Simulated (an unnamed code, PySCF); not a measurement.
Caution: the highest occupied level lies above zero, so the state may not be bound. This triplet lies 0.23 eV above the relaxed singlet at the level frozen-core CCSD(T)/aug-cc-pVTZ // PBE0-D3(BJ)/def2-TZVPD (unnamed code); other levels give the other order.

Z-matrix (Å, degrees):
```
Al
H 1 1.6194
H 1 1.6240 2 113.79
Al 1 2.5264 2 118.15 3 -179.99
F 4 1.7050 1 123.33 2 179.86
```
Charge -1, spin multiplicity 3.

### Question
What total energy and highest occupied spin orbital does PySCF 2.14.0 with PBE0-D3(BJ)/def2-TZVPD give?

### Answer

| Property | Result |
|---|---|
| total energy | -15937.88 eV |
| highest occupied spin orbital | 0.01 eV |
